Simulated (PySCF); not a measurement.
Computed with PySCF 2.14.0 with PBE-D3(BJ)/def2-TZVP // BP86-D3(BJ)/def2-SVP. Gas-phase values, no solvent. One relaxed conformer stands for a flexible species; it need not be the lowest. 

Reference species: [Hf(OH)2(NH2)2] (neutral, multiplicity 1).

```
Property                Value
-------------------  --------
HOMO                 -5.26 eV
coordination number         4
LUMO                 -0.65 eV
```

Changed species: [Hf(OH)4] (0 of 4 OH replaced by NH2; the reference has 2 of 4 OH replaced by NH2).

Question: What does the change do to the HOMO, coordination number and LUMO?

Answer: the HOMO falls by 1.45 eV, to -6.71 eV; the coordination number stays essentially unchanged; the LUMO rises by 0.03 eV, to -0.62 eV.
